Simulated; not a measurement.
Saddle height: PBE against PBE0 for 8 period-3 main-group species (kcal/mol; each level at its own relaxed geometries; where no basis is named, def2-TZVP; DFT functionals carry a dispersion term only where D3 is named).

| species | quantity | PBE |
|---|---|---|
| H8Si4 (SMILES [SiH2]1[SiH2][SiH2][SiH2]1), singlet | D4h saddle (; mode on H atoms) above the D2d minimum | 1.4 |
| SiHCl3, singlet | C2v saddle (square planar, trans Cl/Cl, Cl/H; mode on H atoms) above the C3v minimum | 52.8 |
| trisilylamine (SMILES [SiH3]N([SiH3])[SiH3]), singlet | Cs saddle (; mode on H atoms) above the C3h minimum | 0.7 |
| FH5O2Si2 (SMILES O[Si](O)(F)[SiH3]), singlet | Cs saddle (; mode on H atoms) above the C1 minimum | 2.9 |
| SiF2(CH3)2, singlet | Cs saddle (tetrahedral; mode on H atoms) above the C2v minimum | 1.0 |
| neopentasilane (SMILES [SiH3][Si]([SiH3])([SiH3])[SiH3]), singlet | Td saddle (; mode on H atoms) above the Td minimum | 0.7 |
| [H7Si3]+, singlet | Cs saddle (; mode on H atoms) above the C2 minimum | 0.2 |
| SiF3(OH), singlet | Cs saddle (tetrahedral; mode on H atoms) above the Cs minimum | 0.3 |

Task: In which direction, and by how much, should these PBE values differ from PBE0?

Result: Over these rows PBE lies above PBE0 in 1 and below it in 3. Mean signed difference -0.56 kcal/mol (median -0.02), mean absolute 0.64 kcal/mol. Range: -4.5 (SiHCl3, singlet) to +0.2 (trisilylamine (SMILES [SiH3]N([SiH3])[SiH3]), singlet); nearest: H8Si4 (SMILES [SiH2]1[SiH2][SiH2][SiH2]1), singlet; neopentasilane (SMILES [SiH3][Si]([SiH3])([SiH3])[SiH3]), singlet; [H7Si3]+, singlet; SiF3(OH), singlet.

```tsv
species	quantity	PBE	PBE0	PBE − PBE0
SiHCl3, singlet	C2v saddle (square planar, trans Cl/Cl, Cl/H; mode on H atoms) above the C3v minimum	52.8	57.3	-4.5
FH5O2Si2 (SMILES O[Si](O)(F)[SiH3]), singlet	Cs saddle (; mode on H atoms) above the C1 minimum	2.9	3.1	-0.2
SiF2(CH3)2, singlet	Cs saddle (tetrahedral; mode on H atoms) above the C2v minimum	1.0	1.1	-0.1
H8Si4 (SMILES [SiH2]1[SiH2][SiH2][SiH2]1), singlet	D4h saddle (; mode on H atoms) above the D2d minimum	1.4	1.5	0.0
neopentasilane (SMILES [SiH3][Si]([SiH3])([SiH3])[SiH3]), singlet	Td saddle (; mode on H atoms) above the Td minimum	0.7	0.7	0.0
[H7Si3]+, singlet	Cs saddle (; mode on H atoms) above the C2 minimum	0.2	0.2	0.0
SiF3(OH), singlet	Cs saddle (tetrahedral; mode on H atoms) above the Cs minimum	0.3	0.3	0.0
trisilylamine (SMILES [SiH3]N([SiH3])[SiH3]), singlet	Cs saddle (; mode on H atoms) above the C3h minimum	0.7	0.5	+0.2
```

Energies are electronic, between relaxed structures, without zero-point terms. PBE0 is itself an approximate functional, so these are differences between two approximations. How the rows were picked: each rests on the lowest structure that PBE0 found for a species, and only if it has the bonds drawn (isomer and cluster sets apart). 18 such values of this class stand on points that pass the checks (modes over 15 cm⁻¹, clear bonding, no singlet with degenerate open orbitals and, where defined, T1 under 0.022 for singlets or 0.03 for open shells and <S²> within 0.1 of the pure value); species with a large T1 in CCSD(T) are not taken. For 17 of them PBE reaches like points (same bonds, angles within 12°, torsions within 30°, angle sums at three-coordinate atoms within 8°) that pass too; the other 1 are left out, so the spread may be understated. These 8, one a species, are a random draw from those not tabulated elsewhere. Differences are taken before rounding.
